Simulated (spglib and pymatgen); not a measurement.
Dy₂FeCo₃: one structure

A powder of Dy₂FeCo₃ is trigonal.

Simulated powder pattern, Cu Kα, λ = 1.54184 Å (kinematic, ideal powder, no thermal factors, no anomalous dispersion; the 18 strongest lines at most, above 1 %, up to 2θ = 90°):

```tsv
2θ (°)	I/Imax (%)
21.09	21
34.51	66
36.12	61
40.80	50
41.51	100
42.90	39
42.95	19
61.83	12
62.88	24
65.99	9.9
66.61	24
67.62	19
69.13	12
72.77	22
76.65	19
84.03	11
86.85	9.7
88.35	9.3
```

Question: Assign Miller indices and find the cell.

Answer: Centring R, a = b = 5.198 Å, c = 11.931 Å, α = β = 90.00°, γ = 120.00°. Lines: 21.09° (1 0 -1 1), 34.51° (1 1 -2 0), 36.12° (1 0 -1 4), 40.80° (0 2 -2 1), 41.51° (1 1 -2 3), 42.90° (0 1 -1 5), 42.95° (2 0 -2 2), 61.83° (3 0 -3 0), 62.88° (2 1 -3 4), 65.99° (0 1 -1 8), 66.61° (3 0 -3 3)+(0 3 -3 3), 67.62° (1 2 -3 5), 69.13° (0 2 -2 7), 72.77° (2 2 -4 0), 76.65° (2 0 -2 8), 84.03° (1 3 -4 4), 86.85° (1 2 -3 8), 88.35° (3 1 -4 5). The structure behind the pattern has space group R-3m, hexagonal axes (No. 166); the lines alone need not fix it.

Structure: Materials Project mp-1225366, relaxed with DFT. Analysis: spglib and pymatgen, 0.01 Å.
